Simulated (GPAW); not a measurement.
# Geometry or basis: what sets the conductance of an In chain with two Pd atoms in line

How well does an In chain with two Pd atoms in line conduct once its atoms have relaxed, and how much do cheaper levels lose?

Main program and level: GPAW 26.7.0; GPAW LCAO, PAW setups; relaxation of the junction within the symmetry of its start, lead ends held, in the first sound run; inputs show where later runs differ.

This is a report of a sequence of runs, with most program output left out.

## Step 1: Starting point

The cell holds 14 atoms: 12 In and 2 Pd. Its edges and angles: a = 9.000 Å, b = 9.000 Å, c = 40.324 Å, α = 90.0°, β = 90.0°, γ = 90.0°. Regions: left lead, 6 atoms (6 In); channel, 2 atoms (2 Pd); right lead, 6 atoms (6 In). Vacuum lies along a and b. The structure is stacked along c, and the current runs across the ab planes.

## Step 2: Relaxation

Transmission follows bond lengths closely, so the atoms between the held lead ends are relaxed first, within whatever symmetry the start has.

Contents of run.py:

```python
import json
from ase import Atoms
from ase.constraints import FixAtoms
from ase.optimize import BFGS
from gpaw import GPAW, FermiDirac

device = Atoms(
    ['In', 'In', 'In', 'In', 'In', 'In', 'Pd', 'Pd', 'In', 'In', 'In', 'In', 'In', 'In'],
    positions=[
        [4.50000, 4.50000, 1.47500],
        [4.50000, 4.50000, 4.42500],
        [4.50000, 4.50000, 7.37500],
        [4.50000, 4.50000, 10.32500],
        [4.50000, 4.50000, 13.27500],
        [4.50000, 4.50000, 16.22500],
        [4.50000, 4.50000, 18.91220],
        [4.50000, 4.50000, 21.41220],
        [4.50000, 4.50000, 24.09940],
        [4.50000, 4.50000, 27.04940],
        [4.50000, 4.50000, 29.99940],
        [4.50000, 4.50000, 32.94940],
        [4.50000, 4.50000, 35.89940],
        [4.50000, 4.50000, 38.84940]],
    cell=[[9.0, 0.0, 0.0], [0.0, 9.0, 0.0], [0.0, 0.0, 40.3244]],
    pbc=True)

device.set_constraint(FixAtoms([0, 1, 2, 3, 4, 9, 10, 11, 12, 13]))
device.calc = GPAW(mode='lcao', basis='dzp', xc='PBE', h=0.18,
                   kpts={'size': (1, 1, 2), 'gamma': True},
                   symmetry={'tolerance': 1e-3, 'extra_ids': [1, 1, 1, 1, 1, 0, 0, 0, 0, 1, 1, 1, 1, 1]},
                   occupations=FermiDirac(0.1), maxiter=250,
                   mixer=dict(beta=0.1, nmaxold=8, weight=100.0),
                   convergence=dict(density=0.0001), txt='relax.txt')
path = []
opt = BFGS(device, maxstep=0.15)
opt.attach(lambda: path.append((device.get_potential_energy(), device.positions.tolist(), device.get_forces().tolist())))
relaxed = bool(opt.run(fmax=0.05, steps=50))
json.dump(dict(relaxed=relaxed, path=path, positions=device.positions.tolist(), moments=device.get_magnetic_moments().tolist(),
               forces=device.get_forces(apply_constraint=False).tolist()), open('result.json', 'w'))
```

Started as:

```sh
$ OMP_NUM_THREADS=1 OPENBLAS_NUM_THREADS=1 python run.py
```

Elapsed: 12 min, on 1 thread of Arm Neoverse N1, shared host; peak memory 1.9 GiB.

The steps of the relaxation:

```
step  energy less that of the first step (eV)  largest force (eV/Å)
   1                                   0.0000                1.4207
   2                                  -0.0958                1.0642
   3                                  -0.2664                0.2565
   4                                  -0.2670                0.1319
   5                                  -0.2684                0.1741
   6                                  -0.2736                0.1142
   7                                  -0.2792                0.0350
```

The atoms that moved most (Å):

| atom | dx | dy | dz | length |
| --- | --- | --- | --- | --- |
| In9 | 0.000 | 0.000 | -0.131 | 0.131 |
| In6 | 0.000 | 0.000 | 0.131 | 0.131 |
| Pd7 | 0.000 | 0.000 | -0.049 | 0.049 |
| Pd8 | 0.000 | 0.000 | 0.049 | 0.049 |

The relaxation lowered the energy of the cell by 0.279 eV (energies extrapolated to zero smearing; the optimiser's log prints free energies). The largest force left on a free atom is 0.035 eV/Å.

## Step 3: Double-zeta polarised basis

The script solves lead and junction separately, takes H and S in the orbital basis, and joins semi-infinite leads through their self-energies; the dzp basis is the working standard.

This step: GPAW LCAO, PAW setups; Landauer transmission from Green's functions with principal layers (ASE), zero bias (GPAW 26.7.0).

Contents of run.py:

```python
import json
import numpy as np
from ase import Atoms
from ase.transport.calculators import TransportCalculator
from gpaw import GPAW, FermiDirac
from gpaw.lcao.tools import get_lcao_hamiltonian
from scipy.linalg import eigh

# The junction with lead layers at both ends, along the third cell vector
device = Atoms(
    ['In', 'In', 'In', 'In', 'In', 'In', 'Pd', 'Pd', 'In', 'In', 'In', 'In', 'In', 'In'],
    positions=[
        [4.50000, 4.50000, 1.47500],
        [4.50000, 4.50000, 4.42500],
        [4.50000, 4.50000, 7.37500],
        [4.50000, 4.50000, 10.32500],
        [4.50000, 4.50000, 13.27500],
        [4.50000, 4.50000, 16.35632],
        [4.50000, 4.50000, 18.86346],
        [4.50000, 4.50000, 21.46094],
        [4.50000, 4.50000, 23.96808],
        [4.50000, 4.50000, 27.04940],
        [4.50000, 4.50000, 29.99940],
        [4.50000, 4.50000, 32.94940],
        [4.50000, 4.50000, 35.89940],
        [4.50000, 4.50000, 38.84940]],
    cell=[[9.0, 0.0, 0.0], [0.0, 9.0, 0.0], [0.0, 0.0, 40.3244]],
    pbc=True)

# One principal layer of the lead: the first 3 atoms of the device
lead = Atoms(
    ['In', 'In', 'In'],
    positions=[
        [4.50000, 4.50000, 1.47500],
        [4.50000, 4.50000, 4.42500],
        [4.50000, 4.50000, 7.37500]],
    cell=[[9.0, 0.0, 0.0], [0.0, 9.0, 0.0], [0.0, 0.0, 8.85]],
    pbc=True)

settings = dict(mode='lcao', basis='dzp', xc='PBE', h=0.2,
                occupations=FermiDirac(0.1), maxiter=250,
                mixer=dict(beta=0.1, nmaxold=8, weight=100.0),
                convergence=dict(density=0.0001))
energies = np.arange(-2, 2 + 1e-9, 0.025)
eta = 0.0001
n1, n2 = 1, 1
# k and -k transmit alike, so half of the mesh across the current serves
mesh = [(i, j) for i in range(n1) for j in range(n2) if (i, j) <= (-i % n1, -j % n2)]
weights = np.array([1 if (i, j) == (-i % n1, -j % n2) else 2 for i, j in mesh]) / (n1 * n2)


def ground_state(atoms, size, txt):
    atoms.calc = GPAW(kpts={'size': size, 'gamma': True}, symmetry={'tolerance': 1e-3}, txt=txt, **settings)
    atoms.get_potential_energy()
    return atoms.calc.get_fermi_level()


def blocks(atoms, fermi, points, nz, cells):
    """H - E_F S and S between cell 0 and the cells above it, at each point across the current."""
    kz = np.arange(nz) / nz
    calc = atoms.calc.fixed_density(kpts=[(*k, z) for k in points for z in kz], symmetry='off', txt=None)
    H, S = get_lcao_hamiltonian(calc)
    H = (H - fermi * S).reshape(len(H), len(points), nz, *S.shape[1:])
    S = S.reshape(H.shape[1:])
    phases = [np.exp(-2j * np.pi * kz * R) / nz for R in cells]
    return [(np.einsum('skzij,z->ksij', H, p), np.einsum('kzij,z->kij', S, p)) for p in phases]


def pair(a, b):
    return np.block([[a, b], [b.T.conj(), a]])


def count_channels(h, s, cells, nk=240):
    """Half the number of times that the lead's bands cross each energy, unfolded to its shortest repeat."""
    b = len(h) // cells
    bands = []
    for k in (np.arange(nk + 1) + 0.5) / nk:
        hk, sk = h[:b, :b].copy(), s[:b, :b].copy()
        for R in range(1, cells):
            phase, block = np.exp(2j * np.pi * k * R), slice(R * b, (R + 1) * b)
            hk += h[:b, block] * phase + (h[:b, block] * phase).T.conj()
            sk += s[:b, block] * phase + (s[:b, block] * phase).T.conj()
        w, u = eigh(sk)
        x = u[:, w > 1e-5] / w[w > 1e-5]**0.5  # drop near-dependent combinations
        bands.append(np.r_[eigh(x.T.conj() @ hk @ x, eigvals_only=True), [1e9] * (w <= 1e-5).sum()])
    below = np.array(bands)[:, :, None] < energies
    return (below[1:] != below[:-1]).sum((0, 1)) / 2


fermi_lead = ground_state(lead, (1, 1, 13), 'lead.txt')
fermi_device = ground_state(device, (1, 1, 2), 'device.txt')
T, channels, eigen, tail, misfit, shifts = [], [], [], 0.0, 0.0, []
for first in range(0, len(mesh), 566):
    points = [(i / n1, j / n2) for i, j in mesh[first:first + 566]]
    (H0k, S0k), (H1k, S1k), (H2k, _) = blocks(lead, fermi_lead, points, 5, range(3))
    [(Hk, Sk)] = blocks(device, fermi_device, points, 2, [0])
    tail = max(tail, abs(H2k).max())
    for H0, S0, H1, S1, H, S in zip(H0k, S0k, H1k, S1k, Hk, Sk):
        n = len(S0)
        # Shift the lead onto the potential of the device's first layer
        shift = ((H[:, 0, 0] - H0[:, 0, 0]) / S0[0, 0]).real.mean()
        shifts.append(shift)
        misfit = max(misfit, abs(H[:, :n, :n] - H0 - shift * S0).max())
        Tk, Ck, Ek = [], [], []
        for s in range(len(H)):
            t = s % len(H0)  # a lead without moments serves both spins
            h1, s1 = pair(H0[t] + shift * S0, H1[t] + shift * S1), pair(S0, S1)
            leads = dict(h1=h1, s1=s1, energies=energies, eta=eta, eta1=eta, eta2=eta)
            calc = TransportCalculator(h=H[s], s=S, eigenchannels=3, **leads)
            Tk.append(calc.get_transmission())
            Ek.append(np.sort(calc.eigenchannels_ne, axis=0)[::-1])
            Ck.append(count_channels(h1, s1, 6))
        T.append(Tk)
        channels.append(Ck)
        eigen.append(Ek)
T, channels = np.array(T), np.array(channels)
mean, open_channels = np.einsum('kse,k->se', T, weights), np.einsum('kse,k->se', channels, weights)

print(f'basis functions: device {len(S)}, principal layer {n}')
print(f'Fermi level: lead {fermi_lead:.4f} eV, device {fermi_device:.4f} eV; lead shifted by {np.mean(shifts):.4f} eV')
print(f'largest coupling past the next layer {tail:.2e} eV, largest misfit of the first layer {misfit:.3f} eV')
print('  E-E_F (eV)   ' + 'T (one spin)  channels')
for e, t, c in zip(energies, mean.T, open_channels.T):
    print(f'{e:10.3f}  ', *[f'{x:11.4e}' for x in t], *[f'{x:9.4f}' for x in c])

kT = 8.617333e-5 * 300
fine = np.linspace(energies[0], energies[-1], 4001)
both = np.exp(np.interp(fine, energies, np.log(np.maximum(mean.sum(0) * 2 / len(mean), 1e-30))))
fermi = lambda mu: 1 / (1 + np.exp(np.clip((fine - mu) / kT, -200, 200)))
slope = fermi(0) * (1 - fermi(0)) / kT
G = np.trapezoid(both * slope, fine) / 2
seebeck = -np.trapezoid(both * slope * fine, fine) / (2 * G * 300) * 1e6
print(f'conductance at 300 K: {G:.5g} G0 a cell; thermopower {seebeck:.4g} uV/K')
bias = [0.1, 0.2, 0.5, 1.0, 1.5, 2.0]
current = [38.74 * np.trapezoid(both * (fermi(V / 2) - fermi(-V / 2)), fine) for V in bias]
for V, I in zip(bias, current):
    print(f'current from the zero-bias T(E) at {V} V: {I:.5g} uA')
zero = abs(energies).argmin()
json.dump(dict(energies=energies.tolist(), T=mean.tolist(), channels=open_channels.tolist(), G=G, seebeck=seebeck,
               bias=bias, current=current, tail=tail, misfit=misfit, shift=np.mean(shifts), n_device=len(S), n_lead=n,
               fermi=[fermi_lead, fermi_device], energy=device.get_potential_energy(),
               moments=device.get_magnetic_moments().tolist(), mesh=mesh, weights=weights.tolist(),
               T_k=T[:, :, zero].tolist(), eigen=np.array(eigen[0]).tolist()), open('result.json', 'w'))
```

Wall time 2.5 min (1 thread); peak memory 1.4 GiB.

Numbers from this step:

```yaml
conductance: 1.046 G₀
largest_coupling_past_the_next_principal_layer: 1.88e-6 eV
largest_misfit_of_the_first_principal_layer: 0.01984 eV
shift_that_aligns_the_lead: -0.006781 eV
basis_functions_of_the_junction: 330
basis_functions_of_a_principal_layer: 69
transmission_at_the_fermi_level_one_spin: 1.051
```

One spin. Transmission, zone mean against energy, zero at the Fermi level:

energy (eV), transmission, zone mean and a bar:
```
   -2.000       0.93 ##################
   -1.900       0.00 
   -1.800       0.00 
   -1.700       0.00 
   -1.600       0.00 
   -1.500       0.00 
   -1.400       0.00 
   -1.300       0.00 
   -1.200       0.98 ###################
   -1.100       1.00 ###################
   -1.000       0.99 ###################
   -0.900       0.98 ###################
   -0.800       0.98 ###################
   -0.700       0.98 ###################
   -0.600       0.99 ###################
   -0.500       0.99 ###################
   -0.400       0.96 ##################
   -0.300       0.92 ##################
   -0.200       0.91 ##################
   -0.100       0.98 ###################
    0.000       1.05 ####################
    0.100       1.08 #####################
    0.200       1.09 #####################
    0.300       1.10 #####################
    0.400       1.10 #####################
    0.500       1.11 #####################
    0.600       1.12 ######################
    0.700       1.15 ######################
    0.800       1.18 #######################
    0.900       1.22 #######################
    1.000       1.28 ########################
    1.100       1.33 ##########################
    1.200       1.39 ###########################
    1.300       1.45 ############################
    1.400       1.51 #############################
    1.500       1.55 ##############################
    1.600       1.56 ##############################
    1.700       1.55 ##############################
    1.800       1.51 #############################
    1.875       1.47 ############################
    1.900       1.45 ############################
    2.000       1.38 ##########################
```

Not self-consistent under bias; the bias window is split evenly. Current through one cell, from the zero-bias transmission against bias:

| bias (V) | current through one cell, from the zero-bias transmission (μA) |
| --- | --- |
| 0.100 | 8.09 |
| 0.200 | 16.1 |
| 0.500 | 39.6 |
| 1.000 | 79.4 |
| 1.500 | 120 |
| 2.000 | 163 |

Transmission of the three most open eigenchannels against energy, zero at the Fermi level:

| energy (eV) | channel 1 | channel 2 = channel 3 |
| --- | --- | --- |
| -2.000 | 0.930 | 0 |
| -1.900 | 6.3e-8 | 0 |
| -1.800 | 6.7e-9 | 0 |
| -1.700 | 2.9e-9 | 0 |
| -1.600 | 2.8e-9 | 0 |
| -1.500 | 5.2e-9 | 0 |
| -1.400 | 2.7e-8 | 0 |
| -1.300 | 7.5e-6 | 0 |
| -1.200 | 0.976 | 0 |
| -1.100 | 0.999 | 0 |
| -1.000 | 0.990 | 0 |
| -0.900 | 0.980 | 0 |
| -0.800 | 0.975 | 0 |
| -0.700 | 0.981 | 0 |
| -0.600 | 0.995 | 0 |
| -0.500 | 0.994 | 0 |
| -0.400 | 0.960 | 0 |
| -0.300 | 0.921 | 0 |
| -0.200 | 0.913 | 3.4e-10 |
| -0.100 | 0.932 | 0.0225 |
| 0.000 | 0.958 | 0.0462 |
| 0.100 | 0.979 | 0.0514 |
| 0.200 | 0.993 | 0.0500 |
| 0.300 | 0.998 | 0.0487 |
| 0.400 | 0.999 | 0.0513 |
| 0.500 | 0.995 | 0.0568 |
| 0.600 | 0.988 | 0.0672 |
| 0.700 | 0.980 | 0.0831 |
| 0.800 | 0.970 | 0.105 |
| 0.900 | 0.960 | 0.132 |
| 1.000 | 0.948 | 0.164 |
| 1.100 | 0.936 | 0.199 |
| 1.200 | 0.924 | 0.235 |
| 1.300 | 0.911 | 0.271 |
| 1.400 | 0.898 | 0.305 |
| 1.500 | 0.885 | 0.331 |
| 1.600 | 0.871 | 0.346 |
| 1.700 | 0.856 | 0.347 |
| 1.800 | 0.841 | 0.334 |
| 1.900 | 0.826 | 0.313 |
| 2.000 | 0.810 | 0.283 |

Couplings past the next layer reach 1.9e-6 eV, small enough to drop; the matrix elements of the cell's first layer differ from the bulk lead's by up to 0.020 eV. That layer keeps its own values in the calculation, and only beyond it is the lead taken as perfect. The Fermi levels of lead and junction count from different zeros of potential, one for each periodic cell; with both set to zero, the small remaining shift is what aligns them. By hand: G = 1.046 × 77.48 μS = 81.0 μS, a resistance of 12.3 kΩ; at 0.1 V a linear junction would pass 8.10 μA, and the integral over the bias window gives 8.09 μA.

## Step 4: GPAW, szp: basis = "szp(dzp)"

One radial function a shell plus polarisation makes the matrices smaller; the question is what that costs.

run.py, as its differences from that of step 3:

```diff
@@ -39,3 +39,3 @@
 
-settings = dict(mode='lcao', basis='dzp', xc='PBE', h=0.2,
+settings = dict(mode='lcao', basis='szp(dzp)', xc='PBE', h=0.2,
                 occupations=FermiDirac(0.1), maxiter=250,
```

Elapsed: 2.4 min, on 1 thread; peak memory 1.3 GiB.

Numbers from this step:

| Item | Value |
| --- | --- |
| conductance | 0.9277 G₀ |
| largest coupling past the next principal layer | 1.86e-6 eV |
| largest misfit of the first principal layer | 0.02011 eV |
| shift that aligns the lead | -0.006827 eV |
| basis functions of the junction | 198 |
| basis functions of a principal layer | 42 |
| transmission at the Fermi level (one spin) | 0.9326 |
| open channels of the lead at the Fermi level (one spin) | 3 |

One spin. Transmission, zone mean against energy, zero at the Fermi level:

```csv
energy (eV),"transmission, zone mean"
-2.000,3.3e-8
-1.800,1.4e-9
-1.600,1.3e-9
-1.400,1.4e-8
-1.200,0.611
-1.000,0.939
-0.900,0.953
-0.800,0.945
-0.600,0.849
-0.400,0.707
-0.200,0.725
0.000,0.933
0.200,1.04
0.400,1.09
0.600,1.13
0.800,1.19
1.000,1.27
1.200,1.36
1.400,1.44
1.550,1.46
1.600,1.45
1.800,1.38
2.000,1.25
```

Crossings of the lead's bands, unfolded to its shortest repeat. The open channels, zone mean by energy, zero at the Fermi level:

energy (eV), open channels, zone mean and a bar:
```
   -1.300       0.00 
   -1.200       1.00 ##########
   -1.100       1.00 ##########
   -1.000       1.00 ##########
   -0.900       1.00 ##########
   -0.800       1.00 ##########
   -0.700       1.00 ##########
   -0.600       1.00 ##########
   -0.500       1.00 ##########
   -0.400       1.00 ##########
   -0.300       1.00 ##########
   -0.200       1.00 ##########
   -0.100       3.00 ##############################
    0.000       3.00 ##############################
    0.100       3.00 ##############################
    0.200       3.00 ##############################
    0.300       3.00 ##############################
    0.400       3.00 ##############################
    0.500       3.00 ##############################
    0.600       3.00 ##############################
    0.700       3.00 ##############################
    0.800       3.00 ##############################
    0.900       3.00 ##############################
    1.000       3.00 ##############################
    1.100       3.00 ##############################
    1.200       3.00 ##############################
    1.300       3.00 ##############################
    1.400       3.00 ##############################
    1.500       3.00 ##############################
    1.600       3.00 ##############################
    1.700       3.00 ##############################
    1.800       3.00 ##############################
    1.900       3.00 ##############################
    2.000       3.00 ##############################
```

Not self-consistent under bias; the bias window is split evenly. Current through one cell, from the zero-bias transmission against bias:

```
bias (V)  current through one cell, from the zero-bias transmission (μA)
   0.100                                                            7.18
   0.200                                                            14.3
   0.500                                                            35.0
   1.000                                                            69.9
   1.500                                                             109
   2.000                                                             150
```

Table of transmission of the three most open eigenchannels by energy, zero at the Fermi level:

```
energy (eV)  channel 1  channel 2 = channel 3
     -1.300     1.0e-6                      0
     -1.200      0.611                      0
     -1.100      0.882                      0
     -1.000      0.939                      0
     -0.900      0.953                      0
     -0.800      0.945                      0
     -0.700      0.912                      0
     -0.600      0.849                      0
     -0.500      0.768                      0
     -0.400      0.707                      0
     -0.300      0.693                      0
     -0.200      0.725                1.2e-10
     -0.100      0.785                 0.0187
      0.000      0.850                 0.0414
      0.100      0.907                 0.0474
      0.200      0.949                 0.0470
      0.300      0.976                 0.0463
      0.400      0.992                 0.0491
      0.500      0.998                 0.0548
      0.600      0.998                 0.0650
      0.700      0.994                 0.0802
      0.800      0.986                  0.100
      0.900      0.976                  0.125
      1.000      0.964                  0.153
      1.100      0.952                  0.182
      1.200      0.939                  0.211
      1.300      0.925                  0.239
      1.400      0.911                  0.264
      1.500      0.896                  0.281
      1.600      0.882                  0.287
      1.700      0.866                  0.281
      1.800      0.851                  0.264
      1.900      0.835                  0.241
      2.000      0.818                  0.214
```

The conductance, 0.928 G₀, lies 11 % below that of the dzp run.

[end of part 1 of 2]

[Logs are printed without paths, hosts, clocks, repeated set-up lines and the standing remarks that a program may print on its own settings, such as how far it seeks lower states.]

[Hosts, paths, dates, database ids (printed as entryN), source tags and the programs' standing remarks are cut or masked in the printed files.]
